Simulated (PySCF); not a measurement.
Gas-phase reaction: 3 (CH₃)₂Si → 3 SiH₄ + C₆H₆

Method: PySCF energies plus ideal-gas RRHO corrections (1 bar). † marks an energy on the PBE0/def2-TZVP geometry and frequencies; other levels use their own. MP2 freezes the core. 6-31G* has spherical d functions here. All species are closed-shell singlets. B3LYP is the form with VWN-RPA correlation. No R ln 2 is added for the mirror-image form of (CH₃)₂Si. (CH₃)₂Si: computed as isolated molecules; such fragments, hydroxides, amides, oligomers or adducts are transient or little studied in the gas. MP2 isn't extrapolated to the basis-set limit; its ΔH°(298 K) is -349.6 kJ in def2-SVP and -304.9 kJ in def2-TZVPP. The harmonic model lacks anharmonicity and excited electronic states, which grow with temperature; levels with a mode under 35 cm⁻¹ are left out. Internal rotation in (CH₃)₂Si is treated as a harmonic vibration of one conformer, which makes the entropy rough.

| level | ΔE electronic, kJ | ΔH°(298 K), kJ | ΔS°(298 K), J/K | ΔG°(1200 K), kJ |
|---|---|---|---|---|
| B3LYP/def2-TZVP† | -240 | -295 | -9 | -268 |
| HF/6-31G* | -257 | -316 | -28 | -267 |
| M06-2X/def2-TZVP† | -179 | -234 | -9 | -208 |
| MP2/def2-SVP† | -294 | -350 | -9 | -323 |
| MP2/def2-TZVPP† | -250 | -305 | -9 | -278 |
| PBE/def2-TZVP† | -205 | -260 | -9 | -234 |
| r2SCAN/def2-TZVP† | -242 | -298 | -9 | -271 |
| ωB97X-V/def2-TZVP† | -229 | -284 | -9 | -258 |
ΔH° is lowest at MP2/def2-SVP† and highest at M06-2X/def2-TZVP†. No reference value is set beside these.
